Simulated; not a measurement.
# N on Cu(111): change of the work function, part 3 of 4

Wanted: Δφ(θ) for N/Cu(111), starting from the fcc site.

Plane-wave DFT, PBE, built-in PAW (set soft_1); PAW set soft_1.

So far, work function, upper face (eV): step 2 (the clean slab) 4.79; step 3 (37 atoms, coverage 0.111 ML, cell 3x3) 5.21.

### 4. The covered slab, k-mesh 6×6×1, coverage 0.25 ML

System of this step: Cu16N (N/Cu(111)). The cell holds 17 atoms: 16 Cu and 1 N. Its edges and angles: a = 5.105 Å, b = 5.105 Å, c = 25.736 Å, α = 90.0°, β = 90.0°, γ = 60.0°. Vacuum lies along c.

Another coverage, to see how the dipoles act on each other as their distance changes.

Contents of input.yaml:

```yaml
crystal:
  lattice:
    - [5.1053109602, 1.0e-10, 0.0]
    - [2.5526554801, 4.4213289858, 0.0]
    - [0.0, 0.0, 25.7358912478]
  atoms:
    - { symbol: Cu, position: [0.0, 0.0, 0.3497061716] }
    - { symbol: Cu, position: [0.1666666667, 0.1666666667, 0.4306916891] }
    - { symbol: Cu, position: [0.3333333333, 0.3333333333, 0.5116772066] }
    - { symbol: Cu, position: [0.0, 0.0, 0.5926627242] }
    - { symbol: Cu, position: [0.0, 0.5, 0.3497061716] }
    - { symbol: Cu, position: [0.1666666667, 0.6666666667, 0.4306916891] }
    - { symbol: Cu, position: [0.3333333333, 0.8333333333, 0.5116772066] }
    - { symbol: Cu, position: [0.0, 0.5, 0.5926627242] }
    - { symbol: Cu, position: [0.5, 0.0, 0.3497061716] }
    - { symbol: Cu, position: [0.6666666667, 0.1666666667, 0.4306916891] }
    - { symbol: Cu, position: [0.8333333333, 0.3333333333, 0.5116772066] }
    - { symbol: Cu, position: [0.5, 0.0, 0.5926627242] }
    - { symbol: Cu, position: [0.5, 0.5, 0.3497061716] }
    - { symbol: Cu, position: [0.6666666667, 0.6666666667, 0.4306916891] }
    - { symbol: Cu, position: [0.8333333333, 0.8333333333, 0.5116772066] }
    - { symbol: Cu, position: [0.5, 0.5, 0.5926627242] }
    - { symbol: "N", position: [0.1666666667, 0.1666666667, 0.6502938284] }
kpoints:
  mp_grid: { grid: [6, 6, 1] }
hamiltonian:
  xc: pbe
  pseudopotentials: { kind: paw, paw: { folder: soft_1 } }
scf:
  occupations: { method: fermi_dirac, width: 0.1 }
  convergence: { dr2_threshold: 1.0e-08 }
efield:
  axis: 3
  dipole_correction: true
  ramp_position: 0.97
  ramp_width: 0.06
relax:
  f_tol: 0.02
  max_steps: 60
  constraints: [{ sites: [0, 1, 4, 5, 8, 9, 12, 13] }]
output:
  dos: { projected: true, e_range: [-8, 4] }
  write_potential: true
  write_density: true
  volumetric_format: npy
  elf: true
```

The run is started by

```bash
$ dft run input.yaml --threads 4 --pin off --max-ram 16384MiB --backend cpu --events-out ev --progress --plain --runs-dir out
```

Numbers of over 12 decimals in the logs are rounded to 6 here.

Output:

```text
[...]
Crystal: 17 atoms, lattice volume = 580.917 Å³
Basis set: ecut = 420 eV, 11409 PW (Γ), exchange–correlation on 72×72×360 points (8 copies of the dense FFT grid, shifted against one another)
Bands: 186, of which v1, the nominal top of the filled ones, is band 155 counted from 1 (154 counted from 0)
Symmetry: 6 space group operations
[...]
k-points: 7 of 36 (time reversal used)
[...]
SCF iter   1: F=—  HF=-106398.716445 eV  |F-HF|=—  |Δ(HF+E_count)|=         —  Δρ=1.64e-1  dr2=1.22e2  ethr=3.10e-3  p=0.000 e·Å  D=5.07e-8 V/Å  ΔV_dip=-0.00 eV  dr2_dipole=6.54e0  V_vac-E_F(+/−)=4.50/4.50 eV  ⟨swp⟩=7.4  Hψ=5384  notcnv=0  defer=84
[...]
SCF iter  16: F=-106380.935145 eV  HF=-106380.935145 eV  |F-HF|=3.43e-8  |Δ(HF+E_count)|=   1.12e-7  Δρ=1.49e-6  dr2=8.82e-9  ethr=3.24e-12  p=-0.212 e·Å  D=-6.60e-2 V/Å  ΔV_dip=1.70 eV  dr2_dipole=3.46e-12  V_vac-E_F(+/−)=6.54/4.85 eV  ⟨swp⟩=17.7  Hψ=9839  notcnv=0
SCF 1 converged in 16 iterations: F = -106380.935145 eV  dr2 = 8.82e-9
[...]
relax step   1: F+E_penalty+E_count = -106380.93514538 eV  Δ(F+E_penalty+E_count) = +0.000e0 eV  max|allowed force component| = 3.712e0 eV/Å  Δτ_max = 0.0000 Å  (16 SCF iters, accepted)
[...]
SCF iter  12: F=-106381.470209 eV  HF=-106381.470209 eV  |F-HF|=1.92e-7  |Δ(HF+E_count)|=   3.31e-7  Δρ=1.19e-6  dr2=6.34e-9  ethr=3.24e-12  p=-0.179 e·Å  D=-5.57e-2 V/Å  ΔV_dip=1.43 eV  dr2_dipole=9.04e-10  V_vac-E_F(+/−)=6.28/4.85 eV  ⟨swp⟩=13.0  Hψ=10197  notcnv=0
SCF 2 converged in 12 iterations: F = -106381.470209 eV  dr2 = 6.34e-9
relax step   2: F+E_penalty+E_count = -106381.47020941 eV  Δ(F+E_penalty+E_count) = -5.351e-1 eV  max|allowed force component| = 2.689e0 eV/Å  Δτ_max = 0.1684 Å  (12 SCF iters, accepted)
SCF iter   1: F=—  HF=-106381.953373 eV  |F-HF|=—  |Δ(HF+E_count)|=         —  Δρ=1.09e-2  dr2=5.94e-1  ethr=2.48e-3  p=-0.179 e·Å  D=-5.57e-2 V/Å  ΔV_dip=1.43 eV  dr2_dipole=4.35e-3  V_vac-E_F(+/−)=6.28/4.85 eV  ⟨swp⟩=4.3  Hψ=2673  notcnv=0  defer=124
[...]
SCF iter  13: F=-106381.837457 eV  HF=-106381.837457 eV  |F-HF|=7.32e-8  |Δ(HF+E_count)|=   1.42e-7  Δρ=9.39e-7  dr2=4.10e-9  ethr=3.24e-12  p=-0.126 e·Å  D=-3.93e-2 V/Å  ΔV_dip=1.01 eV  dr2_dipole=2.04e-10  V_vac-E_F(+/−)=5.87/4.85 eV  ⟨swp⟩=14.6  Hψ=9229  notcnv=0
SCF 3 converged in 13 iterations: F = -106381.837457 eV  dr2 = 4.10e-9
relax step   3: F+E_penalty+E_count = -106381.83745749 eV  Δ(F+E_penalty+E_count) = -3.672e-1 eV  max|allowed force component| = 3.881e-1 eV/Å  Δτ_max = 0.1949 Å  (13 SCF iters, accepted)
[...]
relax step   4: F+E_penalty+E_count = -106381.86021287 eV  Δ(F+E_penalty+E_count) = -2.276e-2 eV  max|allowed force component| = 1.537e-1 eV/Å  Δτ_max = 0.0312 Å  (11 SCF iters, accepted)
[...]
relax step   5: F+E_penalty+E_count = -106381.86574950 eV  Δ(F+E_penalty+E_count) = -5.537e-3 eV  max|allowed force component| = 2.147e-2 eV/Å  Δτ_max = 0.0251 Å  (11 SCF iters, accepted)
SCF iter   1: F=—  HF=-106381.866119 eV  |F-HF|=—  |Δ(HF+E_count)|=         —  Δρ=2.93e-4  dr2=2.62e-4  ethr=1.32e-6  p=-0.122 e·Å  D=-3.80e-2 V/Å  ΔV_dip=0.98 eV  dr2_dipole=4.15e-6  V_vac-E_F(+/−)=5.83/4.85 eV  ⟨swp⟩=2.4  Hψ=2620  notcnv=0  defer=84
[...]
SCF iter   9: F=-106381.865858 eV  HF=-106381.865858 eV  |F-HF|=1.29e-7  |Δ(HF+E_count)|=   1.29e-7  Δρ=7.27e-7  dr2=2.15e-9  ethr=3.24e-12  p=-0.123 e·Å  D=-3.83e-2 V/Å  ΔV_dip=0.99 eV  dr2_dipole=9.58e-11  V_vac-E_F(+/−)=5.84/4.85 eV  ⟨swp⟩=12.0  Hψ=8944  notcnv=0
SCF 6 converged in 9 iterations: F = -106381.865858 eV  dr2 = 2.15e-9
relax step   6: F+E_penalty+E_count = -106381.86585813 eV  Δ(F+E_penalty+E_count) = -1.086e-4 eV  max|allowed force component| = 2.270e-3 eV/Å  Δτ_max = 0.0069 Å  (9 SCF iters, accepted)
[...]
SCF converged after 9 iterations
Free energy (F): -106381.865858 eV
[...]
Internal energy: -106381.607744 eV  (E = F + TS)
E sigma→0 (E₀):  -106381.736801 eV
Entropy (-TS):   -0.258115 eV (-15.183 meV/atom)
Fermi energy:    1.896648 eV
Dipole field:    D = -0.038306 V/Å  (p = -0.122976 e·Å, saw-weighted, corrected)
Work function:   Φ+ = 5.8379 eV   Φ− = 4.8520 eV
[...]
--- Forces (eV/Å), atoms counted from 1 ---
  atom   1  Cu    -0.00106989    -0.00061770    -0.00856065
  atom   2  Cu    -0.00000000    -0.00000000    -0.03929101
  atom   3  Cu    -0.00079431    -0.00045860    -0.00130651
  atom   4  Cu    -0.00030560    -0.00017644     0.00020009
  atom   5  Cu    -0.00000000     0.00123540    -0.00856065
  atom   6  Cu    -0.05612674     0.03240479     0.03208035
  atom   7  Cu    -0.00000000     0.00091719    -0.00130651
  atom   8  Cu    -0.00000000     0.00035288     0.00020009
  atom   9  Cu     0.00106989    -0.00061770    -0.00856065
  atom  10  Cu     0.00000000    -0.06480958     0.03208035
  atom  11  Cu     0.00079431    -0.00045860    -0.00130651
  atom  12  Cu     0.00030560    -0.00017644     0.00020009
  atom  13  Cu     0.00000000    -0.00000000    -0.03181131
  atom  14  Cu     0.05612674     0.03240479     0.03208035
  atom  15  Cu     0.00000000     0.00000000     0.00224339
  atom  16  Cu    -0.00000000     0.00000000     0.00226976
  atom  17  N      0.00000000     0.00000000    -0.00061911
  max |Σ_I F_I| component: 3.16e-5 eV/Å
--- Band table (eV; the first three rows and the last of 7) ---
  k-point 0: bands = [... 151 lower, 1.0893, 1.9233, 1.9233, 1.9720, 2.6212, 2.7596, 2.7596, 2.8821, ... 27 higher]
  k-point 1: bands = [... 151 lower, 1.1383, 1.4867, 1.8030, 1.8697, 1.9659, 2.6241, 2.6797, 3.0398, ... 27 higher]
  k-point 2: bands = [... 151 lower, 1.1459, 1.4675, 1.8563, 1.8630, 2.1031, 2.5897, 2.7132, 3.1240, ... 27 higher]
  k-point 6: bands = [... 151 lower, 0.7756, 0.9189, 1.3246, 1.7658, 2.3310, 2.9742, 3.8543, 3.9449, ... 27 higher]
--- Relaxed structure (6 steps of the walk, 6 accepted, 0 SCFs on fresh bases) ---
  F+E_penalty+E_count = -106381.86585813 eV   max|allowed force component| = 2.270e-3 eV/Å
  atoms:
[...]
- { symbol: Cu, position: [0.166667, 0.166667, 0.4306916891] }
    - { symbol: Cu, position: [0.333062, 0.333062, 0.511351] }
    - { symbol: Cu, position: [-0.00518754, -0.00518754, 0.594869] }
    - { symbol: Cu, position: [0.0, 0.5, 0.3497061716] }
    - { symbol: Cu, position: [0.166667, 0.666667, 0.4306916891] }
    - { symbol: Cu, position: [0.333062, 0.833877, 0.511351] }
    - { symbol: Cu, position: [-0.00518754, 0.510375, 0.594869] }
    - { symbol: Cu, position: [0.500000, -1.7959490104087922e-17, 0.3497061716] }
    - { symbol: Cu, position: [0.666667, 0.166667, 0.4306916891] }
    - { symbol: Cu, position: [0.833877, 0.333062, 0.511351] }
    - { symbol: Cu, position: [0.510375, -0.00518754, 0.594869] }
    - { symbol: Cu, position: [0.500000, 0.500000, 0.3497061716] }
    - { symbol: Cu, position: [0.666667, 0.666667, 0.4306916891] }
    - { symbol: Cu, position: [0.833333, 0.833333, 0.513098] }
    - { symbol: Cu, position: [0.500000, 0.500000, 0.590939] }
    - { symbol: N, position: [0.166667, 0.166667, 0.634438] }
```

Run time: 3.2 min. Hardware: 4 threads of Arm Neoverse V1, shared host; peak memory 2.7 GiB; 13 min of CPU time.

Relaxation path:

```
step  energy less that of the first step (eV)  largest force component (eV/Å)
   1                                   0.0000                          3.7121
   2                                  -0.5351                          2.6892
   3                                  -0.9023                          0.3881
   4                                  -0.9251                          0.1537
   5                                  -0.9306                          0.0215
   6                                  -0.9307                          0.0023
```

The run keeps the 6 symmetry operations that it works with, so distortions that break them were not tested.

The atoms that moved most (Å):

```
atom      dx      dy      dz  length
 N17   0.000   0.000  -0.408   0.408
 Cu4  -0.040  -0.023   0.057   0.073
 Cu8   0.000   0.046   0.057   0.073
Cu12   0.040  -0.023   0.057   0.073
Cu16   0.000   0.000  -0.044   0.044
Cu15   0.000   0.000   0.037   0.037
 Cu3  -0.002  -0.001  -0.008   0.009
 Cu7   0.000   0.002  -0.008   0.009
```

The relaxed structure:

```xyz
17
Lattice="5.1053 0.0000 0.0000 2.5527 4.4213 0.0000 0.0000 0.0000 25.7359" Properties=species:S:1:pos:R:3
Cu    0.0000    0.0000    9.0000
Cu    1.2763    0.7369   11.0842
Cu    2.5506    1.4726   13.1601
Cu   -0.0397   -0.0229   15.3095
Cu    1.2763    2.2107    9.0000
Cu    2.5527    2.9476   11.0842
Cu    3.8290    3.6868   13.1601
Cu    1.2763    2.2565   15.3095
Cu    2.5527    0.0000    9.0000
Cu    3.8290    0.7369   11.0842
Cu    5.1074    1.4726   13.1601
Cu    2.5924   -0.0229   15.3095
Cu    3.8290    2.2107    9.0000
Cu    5.1053    2.9476   11.0842
Cu    6.3816    3.6844   13.2050
Cu    3.8290    2.2107   15.2083
N     1.2763    0.7369   16.3278
```

Numbers from this step:

```yaml
energy_at_zero_smearing: -106381.7368 eV
work_function_upper_face: 5.838 eV
work_function_lower_face: 4.852 eV
dipole_along_the_normal: -0.1230 e·Å
step_between_the_vacuum_levels: 0.9858 eV
```

The density of states has structure finer than the step of the table below, so its rows give means over 0.5 eV, whole bins alone (the curve runs from -8 to 1.98 eV). Peaks (eV: height): -2.83: 98.8, -2.74: 99.2, -2.05: 81.4, -1.98: 82.4, -1.77: 84.9, -1.65: 105, -1.59: 102.

The density of states by energy, zero at the Fermi level; means over each step:

```
energy (eV)  density of states (states/eV a cell)
       -7.5                                  1.86
       -7.0                                  2.18
       -6.5                                  2.80
       -6.0                                  2.76
       -5.5                                  7.36
       -5.0                                  13.6
       -4.5                                  19.0
       -4.0                                  34.8
       -3.5                                  39.5
       -3.0                                  55.5
       -2.5                                  59.7
       -2.0                                  61.8
       -1.5                                  46.6
       -1.0                                  10.1
       -0.5                                  4.73
        0.0                                  7.34
        0.5                                  2.84
        1.0                                  6.75
        1.5                                  5.41
```

Projected DOS per atom over height of the atomic layer and energy from the Fermi level. Layers: Cu4 Cu4 Cu4 Cu4 N from below.

Ten even steps from '0' (0.01 states/eV) to '9' (4.89 states/eV), each cell a mean:
```
00000
00000
00001
00001
00001
00002
10012
54320
97860
75660
97660
45660
34450
24431
12222
01123
00011
00000
00000
00000
00000
00000
```
Columns: height of the atomic layer (Å) from 9 to 16.3 (not evenly spaced); rows upwards: energy from the Fermi level (eV) from -7.96 to 1.95.

Valence density in the ca plane at fractional y = 0.167, with atoms of Cu and N within 0.2 Å of it. It is the smooth field of the valence electrons, not physical close to the nuclei.

Ten steps, logarithmic in the rise over the least value, from '0' (0 e/Å³) to '9' (53 e/Å³), each cell a mean:
```
00122100000001221001221100000000000000000000
00122100110001221001221000000000000000000000
00111001332101111000110000000000000000000000
00000013686200000000000000000000000000000000
00000013897200000000000000000000000000000000
00000002675100000000000000000000000000000000
00111001222101111001110000000000000000000000
00122100000001221001221000000000000000000000
00122100110001221001221100000000000000000000
00111001332101111000112221000000000000000000
00000013686200000000013332000000000000000000
00000013897200000000013442100000000000000000
00000002675100000000012332000000000000000000
00111001222101111000111211000000000000000000
```
Columns run along c (16.0 Å, from fractional 0.30 to 0.93 of the cell), rows up along a (5.1 Å). Atoms in or near the plane, at fractional coordinates: Cu at (0.43, 0.17), Cu at (0.43, 0.67), N at (0.63, 0.17).

Electrostatic potential energy in the ca plane at fractional y = 0.167, with atoms of Cu and N within 0.2 Å of it. With pseudopotentials it is smooth inside the atoms' cores, unlike the true potential.

Values in eV, 8 rows by 16 columns, each cell a mean:
```
 -1 -16   2   0   1 -18   0 -15   0   7   8   8   7   7   7   7
  3  -3  -4 -27  -1  -5   2  -4   3   7   7   7   7   7   7   7
  5   3 -14 -46  -6   3   4   3   5   7   7   7   7   7   7   7
  3  -3  -4 -28  -1  -3   2  -4   3   7   7   7   7   7   7   7
 -1 -16   2   0   1 -18   0 -15   0   7   8   8   7   7   7   7
  3  -3  -4 -27  -1  -5   2  -3 -13   4   8   8   7   7   7   7
  5   3 -14 -46  -6   3   4   1 -40  -5   8   8   7   7   7   7
  3  -3  -4 -28  -1  -3   2  -3 -14   4   8   8   7   7   7   7
```
Columns run along c (16.0 Å, from fractional 0.30 to 0.93 of the cell; values clipped at the 3rd and 97th percentile), rows up along a (5.1 Å). Atoms in or near the plane, at fractional coordinates: Cu at (0.43, 0.17), Cu at (0.43, 0.67), N at (0.63, 0.17).

ELF in the ca plane at fractional y = 0.167, with atoms of Cu and N within 0.2 Å of it. It is the smooth field of the valence electrons, not physical close to the nuclei.

Ten even steps from '0' (0.00) to '9' (0.84), each cell a mean:
```
21111222222221111222112344310000000000000000
22111222222221111222111121100000000000000000
22222221111222222222222210000000000000000000
23322321242123222222222210000000000000000000
23333321483123332222333210000000000000000000
22222321232122222222222210000000000000000000
22222222111222211222222111000000000000000000
22111222222221111222111222100000000000000000
22111222222221111222112465420000000000000000
22222221111222222221126899741000000000000000
23222321242123222222258689962000000000000000
23333321483123332222367259963100000000000000
22222321232123222222258789852000000000000000
22222222111222221221125898631000000000000000
```
Columns run along c (16.0 Å, from fractional 0.30 to 0.93 of the cell), rows up along a (5.1 Å). Atoms in or near the plane, at fractional coordinates: Cu at (0.43, 0.17), Cu at (0.43, 0.67), N at (0.63, 0.17).

The relaxation took 6 steps and lowered the energy by 0.93 eV; the largest force on the free atoms ends at 0.0023 eV/Å.

By hand: a sheet of dipoles makes a step −p/(ε₀A) in the electron's potential. With e/ε₀ = 180.95 V·Å, p = -0.1230 e·Å and A = 22.57 Å², that is −180.95 × (-0.1230) / 22.57 = +0.986 eV, and the two vacuum levels of the run differ by +0.986 eV.

The covered face has 5.84 eV, +1.05 eV against the clean one; the bare back face has moved by +0.07 eV, a measure of how thin the slab is.

### 5. The covered slab, k-mesh 6×6×1, coverage 0.5 ML

System of this step: Cu8N (N/Cu(111)). The cell holds 18 atoms: 16 Cu and 2 N. Cell: a = 5.105 Å, b = 5.105 Å, c = 25.736 Å, α = 90.0°, β = 90.0°, γ = 60.0°. Vacuum lies along c.

Another coverage, to see how the dipoles act on each other as their distance changes.

input.yaml, as its differences from that of step 4:

```diff
@@ -23,2 +23,3 @@
     - { symbol: "N", position: [0.1666666667, 0.1666666667, 0.6502938284] }
+    - { symbol: "N", position: [0.6666666667, 0.1666666667, 0.6502938284] }
 kpoints:
```

Output:

```text
[...]
Crystal: 18 atoms, lattice volume = 580.917 Å³
Basis set: ecut = 420 eV, 11409 PW (Γ), exchange–correlation on 72×72×360 points (8 copies of the dense FFT grid, shifted against one another)
Bands: 189, of which v1, the nominal top of the filled ones, is band 157 counted from 1 (156 counted from 0)
Symmetry: 4 space group operations
[...]
- { symbol: Cu, position: [0.500000, 0.500000, 0.349706] }
    - { symbol: Cu, position: [0.666667, 0.6666666667, 0.430692] }
    - { symbol: Cu, position: [0.832600, 0.834800, 0.512533] }
    - { symbol: Cu, position: [0.497891, 0.504219, 0.592693] }
    - { symbol: N, position: [0.161004, 0.177992, 0.636131] }
    - { symbol: N, position: [0.661004, 0.177992, 0.636131] }
[key lines of the parts left out:]
SCF converged after 13 iterations
Free energy (F): -106763.155352 eV
Fermi energy:    1.765761 eV
Dipole field:    D = -0.068300 V/Å  (p = -0.219267 e·Å, saw-weighted, corrected)
Work function:   Φ+ = 6.6459 eV   Φ− = 4.8882 eV
```

The job ended after 7 min (4 threads; peak memory 3.1 GiB).

Step by step:

```
step  energy less that of the first step (eV)  largest force component (eV/Å)
   1                                   0.0000                          2.8456
   2                                  -0.6653                          2.3112
   3                                  -1.3697                          0.6083
   4                                  -1.4245                          0.1860
   5                                  -1.4316                          0.1734
   6                                  -1.4404                          0.0108
```

The run keeps the 4 symmetry operations that it works with, so distortions that break them were not tested.

The atoms that moved most (Å):

```
atom     dx      dy      dz  length
 N18  0.000   0.050  -0.364   0.368
 N17  0.000   0.050  -0.364   0.368
 Cu4  0.000  -0.110   0.134   0.174
Cu12  0.000  -0.110   0.134   0.174
Cu15  0.000   0.006   0.022   0.023
 Cu7  0.000   0.006   0.022   0.023
Cu16  0.000   0.019   0.001   0.019
 Cu8  0.000   0.019   0.001   0.019
```

Final coordinates:

```
Cu N
1.0
     5.10531    0.00000    0.00000
     2.55266    4.42133    0.00000
     0.00000    0.00000   25.73589
Cu N
16 2
Cartesian
  0.0000 0.0000 9.0000
  1.2763 0.7369 11.0842
  2.5527 1.4795 13.1575
  0.0000 -0.1100 15.3869
  1.2763 2.2107 9.0000
  2.5527 2.9476 11.0842
  3.8290 3.6909 13.1905
  1.2763 2.2293 15.2535
  2.5527 0.0000 9.0000
  3.8290 0.7369 11.0842
  5.1053 1.4795 13.1575
  2.5527 -0.1100 15.3869
  3.8290 2.2107 9.0000
  5.1053 2.9476 11.0842
  6.3816 3.6909 13.1905
  3.8290 2.2293 15.2535
  1.2763 0.7870 16.3714
  3.8290 0.7870 16.3714
```

The relaxation took 6 steps and lowered the energy by 1.4 eV; the largest force on the free atoms ends at 0.011 eV/Å.

The covered face has 6.65 eV, +1.86 eV against the clean one; the bare back face has moved by +0.10 eV, a measure of how thin the slab is.

(Continued in part 4 of 4.)

[Logs are printed without paths, hosts, clocks, repeated set-up lines and the standing remarks that a program may print on its own settings, such as how far it seeks lower states.]

[Hosts, paths, dates, database ids (printed as entryN), source tags and the programs' standing remarks are cut or masked in the printed files.]

[Maps of the electrostatic potential energy from the program leave out the sawtooth potential of an applied field or a dipole correction, so their vacuum need not be flat; planar profiles and work functions include it.]
